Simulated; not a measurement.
B(AsH2)(H)(OMe) (CH₆AsBO), SMILES COB[AsH2].

The structure is a stationary point at B3LYP-D3(BJ)/def2-SVP. The structure was generated by enumeration, and PubChem lists no compound with its InChIKey, so it may never have been made. One conformer was computed; it need not be the lowest.

Two levels are set side by side: PBE/def2-SVPD and CAM-B3LYP/def2-SVPD. Energy differences of separate SCF runs at the same geometry; the states with an electron removed or added have multiplicity 2 and 2. Differences are taken from unrounded values.

```csv
quantity,CAM-B3LYP,PBE,PBE minus CAM-B3LYP
vertical ionisation energy (eV),9.26,8.98,-0.28
vertical singlet–triplet gap (eV),4.65,4.27,-0.38
```
